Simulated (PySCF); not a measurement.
Gas-phase reaction: 2 SiF2(OH)2 + 2 HF + i-Si4H10 ⇌ 2 SiF3 + 4 H3SiOH

Computed with PySCF and rigid-rotor harmonic-oscillator thermochemistry at 1 bar. † marks an energy on the PBE0/def2-TZVP geometry and frequencies; other levels use their own. CCSD(T) freezes the core. Open shells (unrestricted): SiF3 (multiplicity 2); the rest are closed-shell singlets. B3LYP is the form with VWN-RPA correlation. SiF2(OH)2, H3SiOH: computed as isolated molecules; such fragments, hydroxides, amides, oligomers or adducts are transient or little studied in the gas. CCSD(T) isn't extrapolated to the basis-set limit.

B3LYP/def2-TZVP† gives ΔH°(298 K) = 163 kJ.

### Question
What do PBE/def2-TZVP†, PBE/def2-SVP, CCSD(T)/def2-SVP† give?

### Answer
PBE/def2-TZVP†: 219 kJ; PBE/def2-SVP: 231 kJ; CCSD(T)/def2-SVP†: 251 kJ. For scale, ΔH°(298 K) is 163 kJ at this level, 224 kJ at ωB97M-V/def2-TZVP†, and runs from 73 to 293 kJ over the 17 levels computed.
